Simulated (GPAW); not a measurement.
# S/Pd(110): work function by functional and basis, part 2 of 2

Aim: the work function of both faces of S/Pd(110), and its spread over functionals and bases.

GPAW 26.7.0; GPAW, PAW setups; slab in vacuum, relaxation (the session's first sound run).

So far, upper work function (eV): step 2 (relaxation, PBE, GPAW) 4.81; step 3 (plane waves, PBE) 4.81; step 4 (self-consistent run: xc = "revPBE") 4.70; step 5 (OptPBE vdW: xc = "optPBE-vdW", GPAW, PAW setups, GPAW) 5.02.

### Step 6. Self-consistent run: xc = "LDA"

The same geometry under LDA, to see how far the functional moves the levels against the vacuum.

run.py

```python
import json
import numpy as np
from ase import Atoms
from gpaw import GPAW, PW

slab = Atoms(
    ['Pd', 'Pd', 'Pd', 'Pd', 'Pd', 'S'],
    positions=[
        [0.00000, 0.00000, 8.00000],
        [1.94500, 1.37532, 9.37532],
        [0.00000, 0.00000, 10.75065],
        [1.94500, 1.37532, 12.19783],
        [-0.00000, 0.00000, 13.80199],
        [1.94500, 1.37532, 14.52242]],
    cell=[[3.89, 0.0, 0.0], [0.0, 2.75065, 0.0], [0.0, 0.0, 22.44432]],
    pbc=[True, True, False])

slab.calc = GPAW(mode=PW(400), xc='LDA', kpts={'size': (8, 11, 1), 'gamma': True},
                 occupations={'name': 'fermi-dirac', 'width': 0.1}, nbands='160%',
                 convergence={'density': 1e-05}, maxiter=200,
                 poissonsolver={'dipolelayer': 'xy'},
                 symmetry={'tolerance': 1e-3}, txt='slab.txt')
result = {}
energy = slab.get_potential_energy()
fermi = slab.calc.get_fermi_level()
v = slab.calc.get_electrostatic_potential().mean((0, 1)) - fermi
n = slab.calc.get_pseudo_density().mean((0, 1))
L = slab.cell[2, 2]
z = np.arange(len(v)) * L / len(v)
low, high = slab.positions[:, 2].min(), slab.positions[:, 2].max()
below, above = np.interp([low - 5.8, high + 5.8], z, v)
slopes = [np.interp(x, z, np.gradient(v, z)) for x in (low - 5.8, high + 5.8)]
eps = np.array([[slab.calc.get_eigenvalues(k, s) for k in range(len(slab.calc.get_ibz_k_points()))]
                for s in range(slab.calc.get_number_of_spins())]) - fermi
top, bottom = eps[eps < 0].max(), eps[eps > 0].min()
dipole = slab.get_dipole_moment()[2]
print(f'energy {energy:.4f} eV, Fermi level {fermi:.4f} eV, dipole {dipole:.5f} e A')
print(f'potential 5.8 A off the faces, from the Fermi level: lower {below:.4f} eV, upper {above:.4f} eV')
print(f'slope of the potential there: lower {slopes[0]:.5f}, upper {slopes[1]:.5f} eV/A')
print(f'nearest levels on the mesh: {top:.4f} and {bottom:.4f} eV')
print('magnetic moment', round(slab.get_magnetic_moment(), 3))
result.update(energy=energy, fermi=fermi, dipole=dipole, below=below, above=above, slopes=slopes, edges=[top, bottom],
              z=z.tolist(), v=v.tolist(), n=n.tolist(), positions=slab.positions.tolist(),
              forces=slab.get_forces(apply_constraint=False).tolist(), moments=slab.get_magnetic_moments().tolist())
json.dump(result, open('result.json', 'w'))
```

Command:

```console
> OMP_NUM_THREADS=1 OPENBLAS_NUM_THREADS=1 python run.py
```

Run time: 8.2 min. Hardware: 1 thread of Arm Neoverse V1, shared host; peak memory 0.35 GiB.

This step gave:

- dipole along the normal: -0.002155 e·Å
- levels nearest the Fermi level on the mesh: -0.006147, 0.008029 eV from the Fermi level
- upper work function: 5.094 eV
- lower work function: 5.057 eV

The upper face's work function is 5.094 eV, against 4.808 eV in the first plane-wave PBE run at this geometry.

### Step 7. Self-consistent run: xc = "vdW-DF2"

The same geometry under vdW-DF2, to see how far the functional moves the levels against the vacuum (the van der Waals functionals take revPBE setups).

Changes to run.py since step 6:

```diff
@@ -17,3 +17,3 @@
 
-slab.calc = GPAW(mode=PW(400), xc='LDA', kpts={'size': (8, 11, 1), 'gamma': True},
+slab.calc = GPAW(mode=PW(400), xc='vdW-DF2', kpts={'size': (8, 11, 1), 'gamma': True},
                  occupations={'name': 'fermi-dirac', 'width': 0.1}, nbands='160%',
```

Run time: 21 min. Hardware: 1 thread; peak memory 0.49 GiB.

Numbers from this step:

| Quantity | Value |
| --- | --- |
| dipole along the normal | -0.001725 e·Å |
| levels nearest the Fermi level on the mesh | -0.006185, 0.003843 eV from the Fermi level |
| upper work function | 5.130 eV |
| lower work function | 5.100 eV |

The electrostatic potential energy of an electron (without an applied field's), less the Fermi level, planar mean oscillates, so the rows of the table below give means over windows of 1.39 Å about each position, cut where the curve ends. Its maxima inside the range that stand out by 2 % of the span (Å: eV): 8.7: -5.72, 10.0: -5.97, 11.4: -5.21, 12.9: -3.76. Its minima: 8.0: -12.6, 9.4: -13.4, 10.8: -13.3, 12.2: -13.2, 14.4: -20.4.

The electrostatic potential energy of an electron (without an applied field's), less the Fermi level, planar mean by z; means over each step:

z (Å), electrostatic potential energy of an electron (without an applied field's), less the Fermi level, planar mean (eV) and a bar from the least value:
```
     0.69        5.1 ##############################
     2.08        5.1 ##############################
     3.48        5.1 ##############################
     4.87        5.1 ##############################
     6.26        4.5 #############################
     7.65       -6.0 ############
     9.04       -9.5 ######
    10.43       -9.6 ######
    11.82       -9.0 #######
    13.21       -8.8 #######
    14.60      -13.3 
    15.99        4.1 ############################
    17.38        5.1 ##############################
    18.77        5.1 ##############################
    20.16        5.1 ##############################
    21.55        5.1 ##############################
```

The upper face's work function is 5.130 eV, against 4.808 eV in the first plane-wave PBE run at this geometry.

### Step 8. Self-consistent run: xc = "RPBE"

The same geometry under RPBE, to see how far the functional moves the levels against the vacuum.

Changes to run.py since step 7:

```diff
@@ -17,3 +17,3 @@
 
-slab.calc = GPAW(mode=PW(400), xc='vdW-DF2', kpts={'size': (8, 11, 1), 'gamma': True},
+slab.calc = GPAW(mode=PW(400), xc='RPBE', kpts={'size': (8, 11, 1), 'gamma': True},
                  occupations={'name': 'fermi-dirac', 'width': 0.1}, nbands='160%',
```

Wall time 9.4 min (1 thread); peak memory 0.35 GiB.

Numbers from this step:

- dipole along the normal: -0.01398 e·Å
- levels nearest the Fermi level on the mesh: -0.006640, 0.006930 eV from the Fermi level
- upper work function: 4.694 eV
- lower work function: 4.457 eV

The upper face's work function is 4.694 eV, against 4.808 eV in the first plane-wave PBE run at this geometry.

### Step 9. Real-space grid: mode = "fd"

A real-space grid is a second complete basis, so it checks the plane-wave result.

Changes to run.py since step 8:

```diff
@@ -3,3 +3,3 @@
 from ase import Atoms
-from gpaw import GPAW, PW
+from gpaw import GPAW
 
@@ -17,3 +17,3 @@
 
-slab.calc = GPAW(mode=PW(400), xc='RPBE', kpts={'size': (8, 11, 1), 'gamma': True},
+slab.calc = GPAW(mode='fd', h=0.18, xc='PBE', kpts={'size': (8, 11, 1), 'gamma': True},
                  occupations={'name': 'fermi-dirac', 'width': 0.1}, nbands='160%',
```

Wall time 43 min (1 thread); peak memory 1.9 GiB.

This step gave:

| Item | Value |
| --- | --- |
| dipole along the normal | -0.009473 e·Å |
| levels nearest the Fermi level on the mesh | -0.006711, 0.006797 eV from the Fermi level |
| upper work function | 4.807 eV |
| lower work function | 4.646 eV |

The electrostatic potential energy of an electron (without an applied field's), less the Fermi level, planar mean oscillates, so the rows of the table below give means over windows of 1.45 Å about each position, cut where the curve ends. Its maxima inside the range that stand out by 2 % of the span (Å: eV): 8.7: -5.55, 10.0: -5.81, 11.5: -5.00, 12.9: -3.50. Its minima: 8.1: -12.6, 9.4: -13.2, 10.8: -13.2, 12.2: -13.0, 14.4: -20.5.

The electrostatic potential energy of an electron (without an applied field's), less the Fermi level, planar mean by z; means over each step:

```
z (Å)  electrostatic potential energy of an electron (without an applied field's), less the Fermi level, planar mean (eV)
 0.72                                                                                                                4.65
 2.17                                                                                                                4.65
 3.62                                                                                                                4.65
 5.07                                                                                                                4.62
 6.52                                                                                                                3.57
 7.97                                                                                                               -7.82
 9.42                                                                                                               -9.21
10.87                                                                                                               -9.05
12.32                                                                                                               -8.49
13.77                                                                                                               -14.3
15.22                                                                                                               -3.41
16.67                                                                                                                4.70
18.12                                                                                                                4.81
19.57                                                                                                                4.81
21.02                                                                                                                4.81
```

The upper face's work function is 4.807 eV, against 4.808 eV in the first plane-wave PBE run at this geometry.

### Step 10. Atomic orbitals: mode = "lcao"

Atom-centred orbitals end a few angstrom from the surface, which tests how much the density's tail matters.

Changes to run.py since step 9:

```diff
@@ -17,4 +17,4 @@
 
-slab.calc = GPAW(mode='fd', h=0.18, xc='PBE', kpts={'size': (8, 11, 1), 'gamma': True},
-                 occupations={'name': 'fermi-dirac', 'width': 0.1}, nbands='160%',
+slab.calc = GPAW(mode='lcao', basis='dzp', h=0.18, xc='PBE', kpts={'size': (8, 11, 1), 'gamma': True},
+                 occupations={'name': 'fermi-dirac', 'width': 0.1}, nbands='120%',
                  convergence={'density': 1e-05}, maxiter=200,
```

It took 58 min on 1 thread; peak memory 0.57 GiB.

Numbers from this step:

| Item | Value |
| --- | --- |
| dipole along the normal | -0.01461 e·Å |
| levels nearest the Fermi level on the mesh | -0.003079, 0.007329 eV from the Fermi level |
| upper work function | 4.906 eV |
| lower work function | 4.659 eV |

The upper face's work function is 4.906 eV, against 4.808 eV in the first plane-wave PBE run at this geometry.

### Step 11. The ladder

Times are for 1 thread of Arm Neoverse V1, shared host. The series side by side:

```
no.         run  upper work function (eV)  lower work function (eV)     time  memory (GiB)
  1          pw                     4.808                     4.647  8.8 min          0.35
  2      revPBE                     4.700                     4.475    9 min          0.35
  3  optPBE vdW                     5.016                     4.855    9 min          0.49
  4         LDA                     5.094                     5.057  8.2 min          0.35
  5     vdW DF2                     5.130                     5.100   21 min          0.49
  6        RPBE                     4.694                     4.457  9.4 min          0.35
  7          fd                     4.807                     4.646   43 min           1.9
  8        lcao                     4.906                     4.659   58 min          0.57
```

### Step 12. Side by side

Results and costs are gathered.

This step: comparison of work functions, dipole and cost (GPAW 26.7.0).

Ladder, by row:

```
      step  code  work function, upper (eV)  work function, lower (eV)  dipole (e Å)  wall time (s)  peak memory (GiB)  threads
        pw  GPAW                      4.808                      4.647     -0.009468            528               0.35        1
    revPBE  GPAW                        4.7                      4.475      -0.01328            538               0.35        1
optPBE-vdW  GPAW                      5.016                      4.855     -0.009496          540.5               0.49        1
       LDA  GPAW                      5.094                      5.057     -0.002155            493               0.35        1
   vdW-DF2  GPAW                       5.13                        5.1     -0.001725           1261               0.49        1
      RPBE  GPAW                      4.694                      4.457      -0.01398          563.4               0.35        1
        fd  GPAW                      4.807                      4.646     -0.009473           2564               1.89        1
      lcao  GPAW                      4.906                      4.659      -0.01461           3462               0.57        1
```

### Step 13. Results

```yaml
work_function_upper_and_lower_face: 4.808 and 4.647 eV
dipole_along_the_normal: -0.00947 e Å
```

What this shows: With plane waves and PBE the work function is 4.81 eV on the upper face and 4.65 eV on the lower. The two faces differ by 0.16 eV, the step that the slab's dipole makes (e p/(ε0 A) gives 0.16 eV), so the dipole layer is needed. Over the sound runs of the table the upper face's work function spans 4.694 (RPBE) to 5.130 eV (vdW-DF2). The cell of 10.7 Å² holds one S, started on one chosen site; other sites and coverages weren't tried. The in-plane lattice was kept as typed, which isn't the functional's own and leaves some strain; spin-orbit coupling and temperature are left out.

[Logs are printed without paths, hosts, clocks, repeated set-up lines and the standing remarks that a program may print on its own settings, such as how far it seeks lower states.]

[Hosts, paths, dates, database ids (printed as entryN), source tags and the programs' standing remarks are cut or masked in the printed files.]
